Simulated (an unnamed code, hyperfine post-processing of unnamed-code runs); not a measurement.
# Li4CoSn3P4O16: paramagnetic NMR shifts

Wanted: contact shifts and dipolar anisotropies of 7Li, 31P and 119Sn in paramagnetic Li4CoSn3P4O16 at 320 K.

Calculated with the unnamed code; DFT, PBEsol+U, plane-wave PAW, default files (PAW set soft_2), collinear spin, scalar-relativistic.

**1. Starting point**

Symmetry: Pm, No. 6, monoclinic system. The conventional cell has a = 4.856 Å, b = 6.770 Å, c = 10.934 Å, α = 90.00°, β = 91.21°, γ = 90.00°. Nearest to Sn lie 5 O at 2.19 to 2.55 Å. Sn has 6 O at 2.39 to 2.56 Å nearest. Nearest to Sn lie 6 O at 2.36 to 2.70 Å. Nearest to Co lie 6 O at 2.01 to 2.48 Å. Nearest to P lie 4 O at 1.53 to 1.57 Å. Nearest to P lie 4 O at 1.53 to 1.57 Å. Farther neighbours and most contacts between anions are not listed.

The cell is a computed entry of the Materials Project; it need not be the form that is stable at ambient conditions. The atoms were relaxed beforehand at this level of theory at fixed cell, with all moments parallel.

**2. All moments parallel**

With all Co moments parallel, the spin density at each nucleus is that of the fully magnetised paramagnet. A Hubbard U holds the open shell closer to the ion than the plain functional does, which changes how much spin reaches the ligands.

input.yaml reads:

```yaml
crystal:
  lattice:
    - [4.855629, 0.0, 0.0]
    - [0.0, 6.769702, 0.0]
    - [-0.230172, 0.0, 10.931856]
  atoms:
    - { symbol: Sn, position: [0.0584410857, 0.5, 0.7042159313] }
    - { symbol: Sn, position: [0.4622407297, 0.5, 0.2185516998] }
    - { symbol: Sn, position: [0.5265646772, 0.0, 0.7819659389] }
    - { symbol: Co, position: [0.9572077983, 0.0, 0.2733054931], spin: 3.0 }
    - { symbol: P, position: [0.0727436225, 0.0, 0.5590864212] }
    - { symbol: P, position: [0.3746749884, 0.0, 0.1088215505] }
    - { symbol: P, position: [0.6378455555, 0.5, 0.9218308782] }
    - { symbol: P, position: [0.8926846964, 0.5, 0.4165087563] }
    - { symbol: O, position: [0.191650582, 0.0, 0.4271140053] }
    - { symbol: O, position: [0.2034334333, 0.1819083996, 0.6275266213] }
    - { symbol: O, position: [0.2034334333, 0.8180916004, 0.6275266213] }
    - { symbol: O, position: [0.2084109032, 0.5, 0.4209482264] }
    - { symbol: O, position: [0.3269371354, 0.5, 0.9441249994] }
    - { symbol: O, position: [0.2254982024, 0.180802275, 0.1671205643] }
    - { symbol: O, position: [0.2254982024, 0.819197725, 0.1671205643] }
    - { symbol: O, position: [0.2942255834, 0.0, 0.9694018853] }
    - { symbol: O, position: [0.8004400381, 0.5, 0.0460484179] }
    - { symbol: O, position: [0.7376644911, 0.683907701, 0.8468885054] }
    - { symbol: O, position: [0.7376644911, 0.316092299, 0.8468885054] }
    - { symbol: O, position: [0.6865619378, 0.0, 0.1316692105] }
    - { symbol: O, position: [0.7568925413, 0.0, 0.5595693123] }
    - { symbol: O, position: [0.76516365, 0.6851189781, 0.3498803261] }
    - { symbol: O, position: [0.76516365, 0.3148810219, 0.3498803261] }
    - { symbol: O, position: [0.7670180977, 0.5, 0.5483978875] }
    - { symbol: Li, position: [0.4940432683, 0.2349059365, 0.4872377313] }
    - { symbol: Li, position: [0.4940432683, 0.7650940635, 0.4872377313] }
    - { symbol: Li, position: [0.0669259686, 0.7148861668, 0.0055654446] }
    - { symbol: Li, position: [0.0669259686, 0.2851138332, 0.0055654446] }
magnetization:
  spin_polarized: true
kpoints:
  mp_grid: { grid: [5, 4, 3] }
scf:
  lower_state_search: "off"
  occupations: { method: fermi_dirac, width: 0.02 }
hamiltonian:
  xc: pbesol
  hubbard: [{ species: Co, l: d, u_eff: 3.3 }]
output:
  efg:
    contact_densities: true
    quadrupole_moments_barn: { Co: 0.42, O: -0.02558, Li: -0.0401 }
  forces: false
  write_density: true
  write_potential: true
  elf: true
  volumetric_format: npy
```

Command:

```
$ dft run input.yaml --threads 8 --pin off --max-ram 16384MiB --backend cpu --events-out ev --progress --plain --runs-dir out
```

Numbers of over 12 decimals in the logs are rounded to 6 here.

What it wrote:

```text
[a pick of lines, long numbers rounded; other set-up, energy and force rows are left out]
Functional definition: PBEsol
Crystal: 28 atoms, lattice volume = 359.343 Å³
Basis set: ecut = 420 eV, 7003 PW (Γ)
Symmetry: 2 space group operations
Magnetic group: BNS 6.18 (UNI 25), of the structure as read, at distance tolerance 7.1e-5 Å
k-points: 24 of 60 (time reversal used)
Functional: x = pbesol(κ = 0.804, μ = 0.123457), c = pbesol(β = 0.046)
SCF iter   1: F=—  HF=-35724.546202 eV  |F-HF|=—  |Δ(HF+E_count)|=         —  Δρ=1.79e-1 (↑4.87e-2 ↓1.79e-1)  dr2=1.76e2  dr2_m=1.65e1  M=0.048 μB ∫|m|=0.177 μB  β_m=0.30  ethr=3.10e-3  ⟨swp⟩=6.4  Hψ=25608  notcnv=0  defer=573
preconditioner: auto → Kerker (q_TF=auto, 2.447 Å⁻¹)  [metal: Δε(μ)=0.001 eV  Ē_g=17.466 eV  σ=0.020 eV  W_gap=0.02  n_scr=86 (ndim 8)  ℏωp=25.6 eV  f_vac=0.003  D(μ)=14.82/eV (n_scr^D=112)]
SCF iter   2: F=—  HF=-35704.551014 eV  |F-HF|=—  |Δ(HF+E_count)|=    2.00e1  Δρ=4.22e-2 (↑3.98e-2 ↓4.22e-2)  dr2=1.44e1  dr2_m=4.07e-1  M=3.000 μB ∫|m|=3.023 μB  β_m=0.30  ethr=3.10e-3  ⟨swp⟩=3.8  Hψ=13180  notcnv=0  defer=933
SCF iter   3: F=—  HF=-35702.418376 eV  |F-HF|=—  |Δ(HF+E_count)|=    2.13e0  Δρ=2.71e-2 (↑2.18e-2 ↓2.71e-2)  dr2=6.38e0  dr2_m=2.84e-1  M=3.000 μB ∫|m|=3.026 μB  β_m=0.30  ethr=3.10e-3  ⟨swp⟩=2.5  Hψ=11756  notcnv=0  defer=1013
SCF iter   4: F=—  HF=-35701.731617 eV  |F-HF|=—  |Δ(HF+E_count)|=   6.87e-1  Δρ=1.34e-2 (↑1.12e-2 ↓1.34e-2)  dr2=1.67e0  dr2_m=1.09e-1  M=3.000 μB ∫|m|=3.030 μB  β_m=0.30  ethr=3.10e-3  ⟨swp⟩=3.0  Hψ=11002  notcnv=0  defer=1059
SCF iter   5: F=—  HF=-35701.740643 eV  |F-HF|=—  |Δ(HF+E_count)|=   9.03e-3  Δρ=9.31e-3 (↑6.87e-3 ↓9.31e-3)  dr2=7.85e-1  dr2_m=7.39e-2  M=3.000 μB ∫|m|=3.037 μB  β_m=0.44  ethr=8.90e-4  ⟨swp⟩=2.6  Hψ=10819  notcnv=0  defer=1055
SCF iter   6: F=—  HF=-35701.965581 eV  |F-HF|=—  |Δ(HF+E_count)|=   2.25e-1  Δρ=6.58e-3 (↑4.37e-3 ↓6.58e-3)  dr2=5.02e-1  dr2_m=2.92e-2  M=3.000 μB ∫|m|=3.040 μB  β_m=0.72  ethr=4.20e-4  ⟨swp⟩=2.3  Hψ=5985  notcnv=0  defer=1069
SCF iter   7: F=—  HF=-35702.036017 eV  |F-HF|=—  |Δ(HF+E_count)|=   7.04e-2  Δρ=4.22e-3 (↑3.24e-3 ↓4.22e-3)  dr2=2.16e-1  dr2_m=5.95e-3  M=3.000 μB ∫|m|=3.041 μB  β_m=0.71  ethr=2.68e-4  ⟨swp⟩=3.8  Hψ=9592  notcnv=0  defer=1082
SCF iter   8: F=—  HF=-35702.038607 eV  |F-HF|=—  |Δ(HF+E_count)|=   2.59e-3  Δρ=1.13e-3 (↑1.09e-3 ↓1.13e-3)  dr2=5.29e-2  dr2_m=3.14e-4  M=3.000 μB ∫|m|=3.041 μB  β_m=0.80  ethr=1.15e-4  ⟨swp⟩=3.1  Hψ=9798  notcnv=0  defer=1087
preconditioner: auto → Resta (q_TF=auto, 2.447 Å⁻¹)  ε∞=3.4  [insulator: Δε(μ)=1.995 eV  Ē_g=16.609 eV  σ=0.020 eV  W_gap=1.00  n_scr=86 (ndim 8)  ℏωp=25.6 eV  f_vac=0.063  D(μ)=0.00/eV (n_scr^D=0)  ε∞_Penn≈3.4]
[...]
atom  21  O  V_zz =    +7.893884   η = 0.1428   by run symmetry: allowed   C_q = -4.8825 MHz
[...]
atom  22  O  V_zz =    +7.868034   η = 0.4406   by run symmetry: allowed   C_q = -4.8665 MHz
[...]
atom  23  O  V_zz =    +7.868034   η = 0.4406   by run symmetry: allowed   C_q = -4.8665 MHz
[...]
atom  24  O  V_zz =    +8.297176   η = 0.4944   by run symmetry: allowed   C_q = -5.1320 MHz
[...]
atom  25  Li V_zz =    -0.084642   η = 0.9663   by run symmetry: allowed   C_q = +0.0821 MHz
            electrostatic potential = -168.704413 V   contact ρ = 92.845891 e/Å³   contact ρ_s (e/Å³): all electrons -0.000198, valence -0.000198
  atom  26  Li V_zz =    -0.084642   η = 0.9663   by run symmetry: allowed   C_q = +0.0821 MHz
            electrostatic potential = -168.704413 V   contact ρ = 92.845891 e/Å³   contact ρ_s (e/Å³): all electrons -0.000198, valence -0.000198
  atom  27  Li V_zz =    +0.084606   η = 0.5411   by run symmetry: allowed   C_q = -0.0820 MHz
            electrostatic potential = -168.870957 V   contact ρ = 92.910312 e/Å³   contact ρ_s (e/Å³): all electrons +0.000195, valence +0.000207
  atom  28  Li V_zz =    +0.084606   η = 0.5411   by run symmetry: allowed   C_q = -0.0820 MHz
            electrostatic potential = -168.870957 V   contact ρ = 92.910312 e/Å³   contact ρ_s (e/Å³): all electrons +0.000195, valence +0.000207
--- Band table (eV; the first three rows and the last of 48) ---
  k-point 0 ↑: bands = ["-90.5008", "-54.2788", "-54.1106", "-53.3242", "-37.8549", "-37.8516", "-37.7606", "-37.7525", "-15.6318", "-15.5505", "-15.4608", "-15.4469", "-14.9787", "-14.9584", "-14.9472", "-14.9021", "-14.8826", "-14.6790", "-14.6518", "-14.5949", "-14.5763", "-14.5508", "-14.4992", "-14.4581", "-14.4196", "-14.4121", "-14.3712", "-13.0613", "-12.9575", "-12.9007", "-12.8673", "-12.8491", "-12.8336",  [...]
  k-point 1 ↑: bands = ["-90.5008", "-54.2788", "-54.1106", "-53.3242", "-37.8549", "-37.8516", "-37.7606", "-37.7525", "-15.6306", "-15.5514", "-15.4616", "-15.4461", "-14.9787", "-14.9593", "-14.9483", "-14.9021", "-14.8812", "-14.6766", "-14.6518", "-14.5980", "-14.5794", "-14.5508", "-14.4992", "-14.4575", "-14.4196", "-14.4121", "-14.3686", "-13.0337", "-12.9583", "-12.9039", "-12.9004", "-12.8587", "-12.8272",  [...]
  k-point 2 ↑: bands = ["-90.5008", "-54.2788", "-54.1106", "-53.3242", "-37.8546", "-37.8519", "-37.7605", "-37.7526", "-15.6133", "-15.5515", "-15.4713", "-15.4480", "-14.9730", "-14.9579", "-14.9468", "-14.9006", "-14.8844", "-14.6850", "-14.6434", "-14.6047", "-14.5766", "-14.5490", "-14.4910", "-14.4610", "-14.4201", "-14.4120", "-14.3832", "-13.0545", "-12.9516", "-12.9375", "-12.8749", "-12.8553", "-12.8251",  [...]
  k-point 23 ↓: bands = ["-87.2935", "-50.8687", "-50.8547", "-50.5645", "-37.8542", "-37.8522", "-37.7601", "-37.7526", "-15.5391", "-15.4631", "-15.4157", "-15.4027", "-14.9665", "-14.9456", "-14.9212", "-14.8922", "-14.8874", "-14.6822", "-14.6203", "-14.6166", "-14.5784", "-14.5464", "-14.4694", "-14.4420", "-14.4171", "-14.4106", "-14.3455", "-13.0473", "-13.0022", "-12.9578", "-12.9558", "-12.8855", "-12.8587", [...]
Occupation matrices written to <dir>
[key lines of the parts left out:]
SCF converged after 16 iterations
Magnetization: 3.0000 μB (95.0000 up, 92.0000 down)
Free energy (F): -35702.034583 eV
Fermi energy:    6.880294 eV
```

Wall time 67 s (8 threads of Arm Neoverse V2, shared host); peak memory 3.1 GiB; 8.6 min of CPU time.

The cell holds 3.00 μB on 1 Co, so S = 1.50. The contact field is B = (2μ₀/3) μB ρ_s, 7.769 T for 1 e/Å³, and A_iso = γB/(2πS) sums over all ions. The valence part leaves out the polarisation of the shells that the files keep in the core (H has none; for Li and Na most or all inner electrons count as valence):

| site | atom | atoms in cell | links to Co | field (T) | valence part (T) | A_iso (MHz) |
| --- | --- | --- | --- | --- | --- | --- |
| Li(1) | 25 | 2 | 2 Co through links of 105° (1) and 127° (1) | -0.00154 | -0.00154 | -0.0170 |
| Li(2) | 27 | 2 | 1 Co through links of 116° (1) | 0.00152 | 0.00160 | 0.0168 |
| P(1) | 5 | 1 | 1 Co through links of 124° (1) | 0.308 | 0.303 | 3.54 |
| P(2) | 6 | 1 | 2 Co through links of 94° (2) and 139° (1) | 0.543 | 0.535 | 6.24 |
| P(3) | 7 | 1 | no Co linked through a nearest anion | -5.4e-4 | -4.9e-4 | -0.00619 |
| P(4) | 8 | 1 | 2 Co through links of 134° (2) | 0.510 | 0.500 | 5.87 |
| Sn(1) | 1 | 1 | no Co linked through a nearest anion | 0.402 | 0.397 | -4.28 |
| Sn(2) | 2 | 1 | 4 Co through links of 119° (2) and 131° (2) | 5.43 | 5.37 | -57.8 |
| Sn(3) | 3 | 1 | no Co linked through a nearest anion | 0.129 | 0.128 | -1.37 |
| O(1) | 9 | 1 | bonded to 1 Co at 2.01 Å | 2.61 | 2.93 | -10.0 |
| O(2) | 10 | 2 | no Co within 3.2 Å | 0.0937 | 0.130 | -0.361 |
| O(3) | 12 | 1 | no Co within 3.2 Å | 0.0313 | 0.0382 | -0.121 |
| O(4) | 13 | 1 | no Co within 3.2 Å | 0.00564 | 0.0112 | -0.0217 |
| O(5) | 14 | 2 | bonded to 1 Co at 2.15 Å | 2.59 | 3.11 | -9.96 |
| O(6) | 16 | 1 | no Co within 3.2 Å | 0.0990 | 0.175 | -0.381 |
| O(7) | 17 | 1 | no Co within 3.2 Å | -0.00375 | -0.00461 | 0.0144 |
| O(8) | 18 | 2 | no Co within 3.2 Å | 0.00961 | 0.0106 | -0.0370 |
| O(9) | 20 | 1 | bonded to 1 Co at 2.01 Å | 3.04 | 3.33 | -11.7 |
| O(10) | 21 | 1 | no Co within 3.2 Å | 0.0141 | 0.0403 | -0.0542 |
| O(11) | 22 | 2 | bonded to 1 Co at 2.48 Å | 1.87 | 1.99 | -7.19 |
| O(12) | 24 | 1 | no Co within 3.2 Å | 0.0397 | 0.0472 | -0.153 |

Spin density in the ac plane at fractional y = 0.000, with atoms of Sn and Co and P and O within 0.2 Å of it.

Ten even steps from '_' (-0.01 × 1e0 e/Å³) to '@' (7.35 × 1e0 e/Å³), each cell a mean:
```
____________________________
____________________________
____________________________
____________________________
____________________________
____________________________
____________________________
____________________________
____________________________
____________________________
____________________________
____________________________
____________________________
____________________________
____________________________
____________________________
--______________________..==
==______________________::@@
____________________________
____________________________
____________________________
____________________________
____________________________
____________________________
```
Columns run along a (4.9 Å), rows up along c (10.9 Å). Atoms in or near the plane, at fractional coordinates: Sn at (0.53, 0.78), Co at (0.96, 0.27), P at (0.07, 0.56), P at (0.37, 0.11), O at (0.19, 0.43), O at (0.29, 0.97), O at (0.69, 0.13), O at (0.76, 0.56).

No flip was run. Θ = 0 is used.

**3. Other levels of theory**

Spin transfer to the ligands hangs on how far the functional delocalises the open shell, so other levels show how much the fields depend on it.

Contact fields (T) with all moments parallel; times on 8 threads of Arm Neoverse V2, shared host. Each level takes the cutoff that its files ask for.

| level | moment (μB) | time | Li(1) | Li(2) | P(1) | P(2) | P(3) | P(4) |
| --- | --- | --- | --- | --- | --- | --- | --- | --- |
| PBEsol +U Co 3.3 eV | 3.00 | 67 s | -0.00154 | 0.00152 | 0.308 | 0.543 | -5.4e-4 | 0.510 |
| r2SCAN +U Co 2.5 eV | 3.00 | 1.8 min | -0.00256 | -3.9e-5 | 0.280 | 0.526 | -3.9e-4 | 0.474 |
| LDA +U Co 5 eV | 3.00 | 56 s | -0.00185 | -3.0e-4 | 0.283 | 0.467 | -0.00116 | 0.466 |

**4. Scaling to the paramagnet**

The shift is δ = B · g μB (S + 1) / (3 k_B (T − Θ)) with g = 2; at 320 K and Θ = 0 K one tesla gives 3499 ppm. The anisotropy is a sum over point dipoles on the Co ions, scaled alike; on atoms bound to Co, spin in their own p shell adds an anisotropy that this leaves out.

| site | nucleus | δ_iso (ppm) | reduced anisotropy (ppm) | asymmetry |
| --- | --- | --- | --- | --- |
| Li(1) | 7Li | -5.4 | -294 | 0.44 |
| Li(2) | 7Li | 5.3 | 365 | 0.02 |
| P(1) | 31P | 1080 | 604 | 0.19 |
| P(2) | 31P | 1900 | 801 | 0.67 |
| P(3) | 31P | -1.9 | 127 | 0.71 |
| P(4) | 31P | 1780 | 524 | 0.18 |
| Sn(1) | 119Sn | 1410 | 179 | 0.35 |
| Sn(2) | 119Sn | 19000 | -537 | 0.77 |
| Sn(3) | 119Sn | 452 | 260 | 0.20 |
| O(1) | 17O | 9120 | 2240 | 0.14 |
| O(2) | 17O | 328 | 291 | 0.16 |
| O(3) | 17O | 110 | 405 | 0.51 |
| O(4) | 17O | 20 | 101 | 0.94 |
| O(5) | 17O | 9050 | 1840 | 0.25 |
| O(6) | 17O | 346 | 343 | 0.60 |
| O(7) | 17O | -13 | 199 | 0.61 |
| O(8) | 17O | 34 | 210 | 0.11 |
| O(9) | 17O | 10600 | 2260 | 0.14 |
| O(10) | 17O | 49 | 513 | 0.31 |
| O(11) | 17O | 6530 | 1280 | 0.34 |
| O(12) | 17O | 139 | -129 | 0.29 |

The reduced anisotropy is δ_zz − δ_iso, with zz the principal value farthest from δ_iso. The Weiss constant adds its own doubt: exchange couplings from semilocal functionals with a U can miss even their sign, and a Θ lower by 100 K would lower every shift by 24 %.

7Li MAS at 4.7 T (77.8 MHz), 40 kHz, 320 K; contact and dipolar shift alone, no orbital or quadrupolar part; lines under 1.5 % of the strongest are left out. NMR lines, with heights relative to the strongest:

| position (ppm) | label | intensity |
| --- | --- | --- |
| -519.7 | Li(1) -1 | 2.2 |
| -509.0 | Li(2) -1 | 3.7 |
| -5.4 | Li(1) centre | 100 |
| 5.3 | Li(2) centre | 98 |
| 508.9 | Li(1) +1 | 2.5 |
| 519.6 | Li(2) +1 | 3.0 |

31P MAS at 4.7 T (81.1 MHz), 40 kHz, 320 K; contact and dipolar shift alone, no orbital or quadrupolar part; lines under 1.5 % of the strongest are left out. Lines of the NMR spectrum (strongest = 100):

| position (ppm) | label | intensity |
| --- | --- | --- |
| -1.9 | P(3) centre | 100 |
| 584.5 | P(1) -1 | 10 |
| 912.4 | P(2) -2 | 2.3 |
| 1077.9 | P(1) centre | 81 |
| 1291.6 | P(4) -1 | 7.9 |
| 1405.7 | P(2) -1 | 17 |
| 1571.2 | P(1) +1 | 7.3 |
| 1784.9 | P(4) centre | 85 |
| 1899.0 | P(2) centre | 64 |
| 2064.5 | P(1) +2 | 2.1 |
| 2278.2 | P(4) +1 | 5.8 |
| 2392.3 | P(2) +1 | 13 |
| 2771.6 | P(4) +2 | 1.5 |
| 2885.7 | P(2) +2 | 3.7 |

**5. Summary of results**

```
spin of Co                            : 1.50
7Li contact shift at 320 K, Θ = 0 K   : -5.4, 5.3 ppm
31P contact shift at 320 K, Θ = 0 K   : 1080, 1900, -1.9, 1780 ppm
119Sn contact shift at 320 K, Θ = 0 K : 1410, 19000, 452 ppm
```

At 320 K the Co moments shift 7Li on Li(1) by -5.4 ppm, 7Li on Li(2) by 5.3 ppm, 31P on P(1) by 1080 ppm, 31P on P(2) by 1900 ppm, 31P on P(3) by -1.9 ppm and 31P on P(4) by 1780 ppm, scaled with a pure Curie law. No Weiss constant was computed, so the shifts are given for a pure Curie law; each 30 K of Θ would move them by about 9 %. Over the levels shown that keep the moment, the field at Li(1) runs from -0.00256 T (r2SCAN +U Co 2.5 eV) to -0.00154 T (PBEsol +U Co 3.3 eV); among the sites in the table it changes sign at Li(2). On Li(2) the levels differ even in sign, so neither size nor sign of that shift is settled. 1 further run of this session (trial settings, or flips that did not finish) is not shown. The shift of Li(1) is negative: the spin density at the nucleus is opposite to the Co moments, the mark of spin polarisation outweighing delocalisation. All this holds only well above the ordering temperature and the strongest exchange, neither of which is computed. The orbital (chemical) shift and the pseudocontact shift from g anisotropy are not included. The moment is taken as spin only; Co in this state can carry an orbital part, which raises the real effective moment. For anions bound to the magnetic ion the point-dipole anisotropy lacks the spin in their own p orbitals, and their lines are broad and relax fast. On O(2), O(4), O(6) and O(10) total and valence fields differ by over a quarter of the total (by up to 1.9 times the total); that core part hangs on the functional and on the program's treatment of the cores, and where it exceeds the total neither size nor sign of the shift is settled. The dipole sum is for a spherical crystallite; bulk susceptibility, which broadens real lines, and quadrupolar couplings are left out.

[Logs are printed without paths, hosts, clocks, repeated set-up lines and the standing remarks that a program may print on its own settings, such as how far it seeks lower states.]

[Hosts, paths, dates, database ids (printed as entryN), source tags and the programs' standing remarks are cut or masked in the printed files.]
